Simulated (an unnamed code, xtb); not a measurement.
One start relaxed at several levels (xtb for GFN2-xTB, else the unnamed code in def2-TZVP; the unnamed code runs restricted): C3Ge3, start arrangement: ladder, atoms in the order Ge-C-Ge-C-Ge-C.

```xyz
6

Ge     1.9069    -1.0553     0.1479
C      1.8037     0.3821    -1.1714
Ge    -0.0516     0.7187    -0.6597
C      0.0516    -0.7187     0.6597
Ge    -1.8037    -0.3821     1.1714
C     -1.9069     1.0553    -0.1479
```
Charge 0, spin multiplicity 1.

The start has about C2v symmetry, which a relaxation tends to keep; saddle points are then followed down their imaginary modes, and whether a run stops on one can hang on numerical noise. Bonds are judged by distance (1.2 times the sum of covalent radii, 1.32 for bridging hydrogen, 1.5 where pieces are held stiffly; atoms across a flat four-ring of two O, N, S or halogen bridges, and doubly bridged s-block atoms, are not joined).

```csv
level,first stationary point,lowering from it (kcal/mol),final structure,point group,C–C bonds (Å),C–Ge bonds (Å),Ge–Ge bonds (Å),lowest mode (cm⁻¹),"rough cost (core-s, shared machine)"
GFN2-xTB,minimum,0.0,"three-dimensional, 9 bonds (2 C with 3 neighbours, 1 C with 5 neighbours, 2 Ge with 2 neighbours, 1 Ge with 3 neighbours)",Cs,1.447,1.877 to 2.281,-,85,-
PBE0-D3(BJ),"saddle of order 2, 1390i, 310i cm⁻¹",150.9,"three-dimensional, 11 bonds (1 C with 2 neighbours, 1 C with 4 neighbours, 1 C with 5 neighbours, 2 Ge with 3 neighbours, 1 Ge with 5 neighbours)",Cs,1.297 to 1.454,1.937 to 2.303,2.605,97,3000
```

The multiplicity was held at 1; other spin states were not compared, and one may lie lower.
GFN2-xTB: Another start of this set ends 18.6 kcal/mol lower at this level ([C@@]123[Ge@]45[Ge@@]67<-[C@]148[Ge@@]26<-[C@]3578; Cs).
GFN2-xTB: The run left the plane of its flat start without a push: numerical noise or an electronic solution of lower symmetry broke it.
PBE0-D3(BJ): So large a drop along so stiff a mode may mean that the electronic configuration changes on the way.
